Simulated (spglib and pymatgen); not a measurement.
```
CELL_PARAMETERS angstrom
      3.80626     0.00000     0.00000
      0.00000     3.80626     0.00000
      0.00000     0.00000    17.64975
ATOMIC_POSITIONS crystal
  Zr 0.50000 0.00000 0.12312
  Zr 0.00000 0.50000 0.87688
  Zr 0.50000 0.00000 0.63368
  Zr 0.00000 0.50000 0.36632
  Ni 0.50000 0.50000 0.50000
  Ni 0.00000 0.00000 0.00000
  Ni 0.00000 0.00000 0.50000
  As 0.50000 0.00000 0.92978
  As 0.00000 0.50000 0.07022
  As 0.50000 0.00000 0.41973
  As 0.00000 0.50000 0.58027
  As 0.50000 0.50000 0.75540
  As 0.50000 0.50000 0.24460
  As 0.00000 0.00000 0.75544
  As 0.00000 0.00000 0.24456
```

Question: Write the same structure as an XYZ file.

Answer: 
```xyz
15
Lattice="3.8063 0.0000 0.0000 0.0000 3.8063 0.0000 0.0000 0.0000 17.6498" Properties=species:S:1:pos:R:3 pbc="T T T"
Zr     1.9031     0.0000     2.1730
Zr     0.0000     1.9031    15.4767
Zr     1.9031     0.0000    11.1843
Zr     0.0000     1.9031     6.4655
Ni     1.9031     1.9031     8.8249
Ni     0.0000     0.0000     0.0000
Ni     0.0000     0.0000     8.8249
As     1.9031     0.0000    16.4104
As     0.0000     1.9031     1.2394
As     1.9031     0.0000     7.4081
As     0.0000     1.9031    10.2416
As     1.9031     1.9031    13.3326
As     1.9031     1.9031     4.3171
As     0.0000     0.0000    13.3333
As     0.0000     0.0000     4.3164
```

Coordinates from mp-1215378 of the Materials Project (computed, not measured). Worked out with spglib and pymatgen to 0.01 Å.
